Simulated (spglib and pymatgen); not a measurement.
```cif
data_O16P4Sr2Ti2
_chemical_formula_sum 'Sr2 Ti2 P4 O16'
_space_group_name_H-M_alt 'C2/m'
_space_group_IT_number 12
_space_group_name_Hall '-C 2y'
_cell_length_a 8.15814
_cell_length_b 5.26865
_cell_length_c 7.45585
_cell_angle_alpha 90.000
_cell_angle_beta 93.225
_cell_angle_gamma 90.000
loop_
_atom_site_label
_atom_site_type_symbol
_atom_site_symmetry_multiplicity
_atom_site_Wyckoff_symbol
_atom_site_fract_x
_atom_site_fract_y
_atom_site_fract_z
_atom_site_occupancy
Sr1 Sr 2 c 0.50000 0.50000 0.50000 1
Ti1 Ti 2 a 0.00000 0.00000 0.00000 1
P1 P 4 i 0.36478 0.00000 0.21642 1
O1 O 4 i 0.30094 0.00000 0.40349 1
O2 O 8 j 0.47344 0.24152 0.19212 1
O3 O 4 i 0.22896 0.00000 0.06234 1
```

Decompose the zone-centre vibrations into irreducible representations and say which are IR or Raman active.

Point group 2/m, 12 atoms in the primitive cell, 36 modes. Γ = 9Ag + 6Bg + 8Au + 13Bu. Acoustic: Au + 2Bu. IR active: 7Au + 11Bu. Raman active: 9Ag + 6Bg. Silent: none. (Labels as in phonopy's character tables, standard setting.)

Coordinates from mp-1208614 of the Materials Project (computed, not measured). By spglib and pymatgen, symprec 0.01 Å.
